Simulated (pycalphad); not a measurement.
Source of the numbers: pycalphad with the COST 507 light-alloy database (1999); pressure 1 atm. The database dates from 1999; later assessments differ in places, in temperatures and in the compounds included. Diffusion is slow at the low end, where real alloys seldom reach equilibrium.

Molar enthalpy of Cu-0.6Fe (at.%) in equilibrium (SER reference):

| T (°C) | H (kJ/mol) | phases |
|---|---|---|
| 1777 | 64.67 | LIQUID |
| 1697 | 62.16 | LIQUID |
| 1617 | 59.64 | LIQUID |
| 1537 | 57.12 | LIQUID |
| 1457 | 54.61 | LIQUID |
| 1377 | 52.09 | LIQUID |
| 1297 | 49.57 | LIQUID |
| 1217 | 47.06 | LIQUID |
| 1137 | 44.55 | LIQUID |
| 1097 | 43.29 | LIQUID |
| 1057 | 28.88 | FCC_A1 |
| 1017 | 27.69 | FCC_A1 |
| 977 | 26.50 | FCC_A1 |
| 897 | 24.16 | FCC_A1 |
| 817 | 21.83 | FCC_A1 |
| 737 | 19.53 | FCC_A1 |
| 657 | 17.08 | FCC_A1 + BCC_A2 |
| 577 | 14.72 | FCC_A1 + BCC_A2 |
| 497 | 12.44 | FCC_A1 + BCC_A2 |
| 417 | 10.22 | FCC_A1 + BCC_A2 |
| 337 | 8.05 | FCC_A1 + BCC_A2 |
| 257 | 5.92 | FCC_A1 + BCC_A2 |

Cooling from 1097 °C to 1057 °C, across the freezing range, releases 14.4 kJ/mol, or 227 J/g. The slope is 31 J/(mol K) in the liquid and 30 J/(mol K) just below the solidus, where it includes any heat of precipitation. Liquidus 1087 °C, solidus 1087 °C. Changes were sought between steps of 40 K, so a narrower field can be missed.

FCC_A1 is fcc; BCC_A2 is bcc.
